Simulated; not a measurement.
DFT, PBE, plane waves, the program's default PAW files: Ba2NCl, supercell, atoms displaced (from the phase in space group 166, mp-1018099), 4 atoms. Basis and mesh were picked for this test and aren't claimed converged.

| Item | Result |
|---|---|
| cell | 8.01, 8.01, 8.01 Å; 29.9, 29.9, 29.9° |
| distance to the nearest atom | 2.72 to 3.28 Å |
| task | single point |
| k mesh | 4×4×4 |
| hamiltonian.xc | pbe |
| kind of files | paw |
| scf.occupations.method | gaussian |
| scf.occupations.width | 0.05 eV |
| scf.initial_density.chi_scale | 0.1 |
| output.forces | true |
| binding of workers (--pin) | off |
| k-point pools (--kpoint-pools) | 1 |
| memory maximum (--max-ram) | 8GiB |
| accuracy | medium (default) |
| basis.precision | auto (default) |
| basis.xc_grid | 2 (default) |
| scf.eigensolver.kind | auto (default) |
| scf.convergence.dr2_threshold | 1.13097e-07 (default) |
| scf.lower_state_search | light (default) |
| k-points after symmetry | 36 |
| bands at the start | 20 |
| electrons | 32 |
| plane waves at Γ | 2197 |
| cutoff (eV) | 420 |
| FFT grid | 30×30×54 |
| symmetry operations | 1 |

Settings of this run: scf.mixing.algorithm = anderson, scf.mixing.preconditioner = auto, scf.mixing.ndim = 1, scf.algorithm = auto; 4 threads.

```
iteration  dr2 (eV)    Hψ
---------  --------  ----
1            7.15e1  4868
2            4.76e0  2405
3            1.67e0  1740
4           6.91e-1  1474
5           2.90e-1  1051
6           1.30e-1  1241
7           5.75e-2  1033
8           2.74e-2   896
9           1.25e-2  1020
10          6.15e-3   752
11          2.91e-3   735
12          1.46e-3   724
13          7.00e-4   720
14          3.57e-4   777
15          1.74e-4   720
16          9.01e-5   720
17          4.42e-5   720
18          2.33e-5   725
19          1.15e-5   746
20          6.09e-6   799
21          3.01e-6   809
22          1.61e-6   746
23          8.05e-7   789
24          4.32e-7   768
25          2.16e-7   839
26          1.15e-7  2243
27          5.79e-8  2219
```

It converged after 27 SCF iterations (all cycles of the run, searches included).

Question: The cycle is slow. Which setting should be changed?

Answer: One answer among several that fit: scf.mixing.ndim = not set (11 SCF iterations (all cycles of the run, searches included)) or scf.mixing.ndim = 16 (11 SCF iterations (all cycles of the run, searches included)) or scf.mixing.ndim = 4 (14 SCF iterations (all cycles of the run, searches included)), all else kept. The first change moves the result by: energy under 0.001 meV/atom, forces (largest component) 0.12 meV/Å. Counts are of single runs.

Keys are those of the program.
